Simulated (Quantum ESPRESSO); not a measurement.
Field gradients of Cs3SbBr6 from PBE PAW (JTH datasets; density from pw.x of a modified build of Quantum ESPRESSO, gradients reconstructed from it by a script), 20 Ha, k-mesh 3×3×3 through Γ:

```
CELL_PARAMETERS angstrom
      0.00000     6.23034     6.23034
      6.23034     0.00000     6.23034
      6.23034     6.23034     0.00000
ATOMIC_POSITIONS crystal
  Cs 0.75000 0.75000 0.75000
  Cs 0.25000 0.25000 0.25000
  Cs 0.50000 0.50000 0.50000
  Sb 0.00000 0.00000 0.00000
  Br 0.77375 0.22625 0.22625
  Br 0.22625 0.77375 0.77375
  Br 0.22625 0.77375 0.22625
  Br 0.77375 0.22625 0.77375
  Br 0.22625 0.22625 0.77375
  Br 0.77375 0.77375 0.22625
```
The cell comes from the Materials Project (a computed structure). It is Cs3SbBr6 in Fm-3m; whether this form has been observed was not checked. Stability against distortions was not tested.

Vzz is the sum of three terms, each taken along its main axis: the smooth valence density, the ions (nucleus and frozen core) with the augmentation charges of all other spheres, and the all-electron minus smooth density in the atom's own sphere. The split hangs on the datasets.  Cores are frozen. Against all-electron runs on small test molecules, this scheme's |Vzz| missed by −5 % on Br.

| site | smooth valence density | ions and other spheres | own sphere | Vzz (a.u.) |
|---|---|---|---|---|
| Br (atoms 5, 6, 7, 8, 9, 10) | -0.083 | 0.142 | [?] | [?] |

Complete the blanks.


- Br (atoms 5, 6, 7, 8, 9, 10), own sphere: 2.179
- Br (atoms 5, 6, 7, 8, 9, 10), Vzz (a.u.): 2.238
